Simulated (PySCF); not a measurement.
C₃H₁₂AlN, triplet, at a GFN2-xTB geometry (such geometries of metal compounds can be far from the true shape) (a higher spin typed on purpose: for a closed-shell molecule this is an excited state); DF-PBE0/cc-pVDZ run with PySCF.

PySCF was given this input:
```python
from pyscf import gto, scf, dft

mol = gto.M(
    atom='''
Al   -0.03663179    0.39915681    0.58790440
C    -0.17493432    1.83392694   -0.98099206
H    -0.30397671    1.49787952   -2.01285811
H     0.73341147    2.44063675   -0.92878706
H    -1.01411264    2.48444060   -0.73098675
C     0.19775771   -1.57416338    1.35614786
H     1.17568708   -1.60376214    1.84470930
H     0.12562416   -2.43061487    0.68115532
H    -0.55719065   -1.69389244    2.13435661
C    -1.86109744   -0.40086464   -0.28777341
H    -2.49059246    0.44141122   -0.54092996
H    -2.33053670   -1.02222218    0.46277468
H    -1.62619721   -0.98225694   -1.17303615
N     1.70780573   -0.30824805   -0.72183217
H     2.36409413   -0.90778269   -0.23523763
H     2.21580267    0.44827182   -1.16516871
H     1.25920433   -0.85680439   -1.45021791
''',
    basis='cc-pvdz',
    spin=2,
    verbose=4,
)

mf = dft.UKS(mol)
mf.xc = 'pbe0'
mf.grids.level = 2
mf = mf.density_fit(auxbasis='def2-universal-jkfit')
mf.kernel()
```

Q: Write the output that PySCF gives for this input, abridged.

A: 
```
PySCF version 2.14.0

[INPUT] verbose = 4
[INPUT] num. atoms = 17
[INPUT] num. electrons = 50
[INPUT] charge = 0
[INPUT] spin (= nelec alpha-beta = 2S) = 2
[INPUT] symmetry False subgroup None
[INPUT] Mole.unit = angstrom
[INPUT] Symbol           X                Y                Z      unit          X                Y                Z       unit  Magmom
[INPUT]  1 Al    -0.036631790000   0.399156810000   0.587904400000 AA   -0.069224050553   0.754297051655   1.110978303427 Bohr   0.0
[INPUT]  2 C     -0.174934320000   1.833926940000  -0.980992060000 AA   -0.330577954587   3.465619649062  -1.853806323773 Bohr   0.0
[INPUT]  3 H     -0.303976710000   1.497879520000  -2.012858110000 AA   -0.574432730146   2.830582060395  -3.803750555510 Bohr   0.0
[INPUT]  4 H      0.733411470000   2.440636750000  -0.928787060000 AA    1.385946814915   4.612135027049  -1.755153171440 Bohr   0.0
[INPUT]  5 H     -1.014112640000   2.484440600000  -0.730986750000 AA   -1.916395149060   4.694912306750  -1.381364758186 Bohr   0.0
[INPUT]  6 C      0.197757710000  -1.574163380000   1.356147860000 AA    0.373707910921  -2.974737663520   2.562748039815 Bohr   0.0
[INPUT]  7 H      1.175687080000  -1.603762140000   1.844709300000 AA    2.221726589390  -3.030671213546   3.485995356438 Bohr   0.0
[INPUT]  8 H      0.125624160000  -2.430614870000   0.681155320000 AA    0.237395257029  -4.593196418595   1.287197003090 Bohr   0.0
[INPUT]  9 H     -0.557190650000  -1.693892440000   2.134356610000 AA   -1.052937727668  -3.200992796071   4.033349445055 Bohr   0.0
[INPUT] 10 C     -1.861097440000  -0.400864640000  -0.287773410000 AA   -3.516964452729  -0.757524382622  -0.543812930832 Bohr   0.0
[INPUT] 11 H     -2.490592460000   0.441411220000  -0.540929960000 AA   -4.706537637307   0.834146314110  -1.022209476972 Bohr   0.0
[INPUT] 12 H     -2.330536700000  -1.022222180000   0.462774680000 AA   -4.404076086248  -1.931719958656   0.874517402583 Bohr   0.0
[INPUT] 13 H     -1.626197210000  -0.982256940000  -1.173036150000 AA   -3.073067351432  -1.856196600553  -2.216717057714 Bohr   0.0
[INPUT] 14 N      1.707805730000  -0.308248050000  -0.721832170000 AA    3.227285103663  -0.582504392931  -1.364065109200 Bohr   0.0
[INPUT] 15 H      2.364094130000  -0.907782690000  -0.235237630000 AA    4.467490438392  -1.715460664721  -0.444534694892 Bohr   0.0
[INPUT] 16 H      2.215802670000   0.448271820000  -1.165168710000 AA    4.187260192380   0.847110969160  -2.201849750813 Bohr   0.0
[INPUT] 17 H      1.259204330000  -0.856804390000  -1.450217910000 AA    2.379551318566  -1.619125639425  -2.740514670839 Bohr   0.0

nuclear repulsion = 230.856488901074
number of shells = 61
number of NR pGTOs = 229
number of NR cGTOs = 134
basis = cc-pvdz
ecp = {}

******** <class 'pyscf.df.df_jk.DFUKS'> ********
method = DFUKS
initial guess = minao
damping factor = 0
level_shift factor = 0
DIIS = <class 'pyscf.scf.diis.CDIIS'>
diis_start_cycle = 1
diis_space = 8
diis_damp = 0
SCF conv_tol = 1e-09
SCF conv_tol_grad = None
SCF max_cycles = 50
direct_scf = False
number electrons alpha = 26  beta = 24
XC library pyscf.dft.libxc version 7.1.2
    S. Lehtola, C. Steigemann, M. J. T. Oliveira, and M. A. L. Marques,  SoftwareX 7, 1–5 (2018)
XC functionals = pbe0
    C. Adamo and V. Barone,  J. Chem. Phys. 110, 6158 (1999)
    M. Ernzerhof and G. E. Scuseria,  J. Chem. Phys. 110, 5029 (1999)
radial grids:
    Treutler-Ahlrichs [JCP 102, 346 (1995); DOI:10.1063/1.469408] (M4) radial grids

becke partition: Becke, JCP 88, 2547 (1988); DOI:10.1063/1.454033
pruning grids: <function nwchem_prune>
grids dens level: 2
symmetrized grids: False
atomic radii adjust function: <function treutler_atomic_radii_adjust>
small_rho_cutoff = 0
Set gradient conv threshold to 3.16228e-05
tot grids = 120976
******** <class 'pyscf.df.df.DF'> ********
auxbasis = def2-universal-jkfit
init E= -418.107534576652

cycle= 1 E= -418.194032045329  delta_E= -0.0865  |g|= 0.372  |ddm|= 2.38
cycle= 2 E= -418.182565257626  delta_E= 0.0115  |g|= 0.413  |ddm|= 0.865
cycle= 3 E= -418.276271628994  delta_E= -0.0937  |g|= 0.0262  |ddm|= 0.45
cycle= 4 E= -418.276575725665  delta_E= -0.000304  |g|= 0.0199  |ddm|= 0.0544
cycle= 5 E= -418.276826602457  delta_E= -0.000251  |g|= 0.00596  |ddm|= 0.024
cycle= 6 E= -418.276853472526  delta_E= -2.69e-05  |g|= 0.00145  |ddm|= 0.00887
cycle= 7 E= -418.276856794212  delta_E= -3.32e-06  |g|= 0.000696  |ddm|= 0.0039
cycle= 8 E= -418.276857254538  delta_E= -4.6e-07  |g|= 0.00032  |ddm|= 0.00145
cycle= 9 E= -418.276857323635  delta_E= -6.91e-08  |g|= 0.000118  |ddm|= 0.000463
cycle= 10 E= -418.276857335387  delta_E= -1.18e-08  |g|= 1.99e-05  |ddm|= 0.00022
cycle= 11 E= -418.276857336124  delta_E= -7.37e-10  |g|= 1.02e-05  |ddm|= 6.94e-05
Extra cycle  E= -418.276857336122  delta_E= 1.82e-12  |g|= 1.32e-05  |ddm|= 2.98e-05
converged SCF energy = -418.276857336122  <S^2> = 2.0083007  2S+1 = 3.0055287
```
